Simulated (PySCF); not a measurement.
SMILES [CH2]O[SiH](C)OCC (C4H11O2Si), doublet (GFN2-xTB optimised geometry):

```
18

C     -2.476    -1.356     1.899
O     -1.297    -0.975     1.397
Si    -0.838    -0.249     0.000
C     -1.324    -1.236    -1.539
O      0.773    -0.249     0.000
C      1.670     0.228     0.969
C      3.077    -0.238     0.628
H     -2.445    -1.900     2.822
H     -3.361    -1.304     1.296
H     -1.404     1.106     0.000
H     -2.401    -1.367    -1.578
H     -0.870    -2.222    -1.543
H     -1.022    -0.729    -2.449
H      1.374    -0.142     1.957
H      1.625     1.323     0.987
H      3.361     0.132    -0.354
H      3.782     0.134     1.368
H      3.115    -1.323     0.613
```

Method: unrestricted CAM-B3LYP/def2-SVP (PySCF).

Question: What are the frontier orbital energies (α orbitals alone; a β orbital can be the lowest empty one) and the dipole moment?

Answer: HOMO-2 -9.99 eV, HOMO-1 -9.46 eV, HOMO -6.40 eV, LUMO 2.63 eV, LUMO+1 2.96 eV; dipole moment 0.19 D.

On the same geometry unrestricted PBE/def2-SVP (PySCF) gives HOMO-2 -7.02 eV, HOMO-1 -6.51 eV, HOMO -3.51 eV, LUMO 0.76 eV, LUMO+1 1.18 eV; dipole moment 0.24 D.

Meta-Löwdin charges at CAM-B3LYP/def2-SVP: C1 -0.10, O2 -0.53, Si3 1.19, C4 -0.56, O5 -0.62, C6 0.06, C7 -0.29, H8 0.11, H9 0.09, H10 -0.16, H11 0.11, H12 0.12, H13 0.12, H14 0.09, H15 0.08, H16 0.10, H17 0.10, H18 0.10.
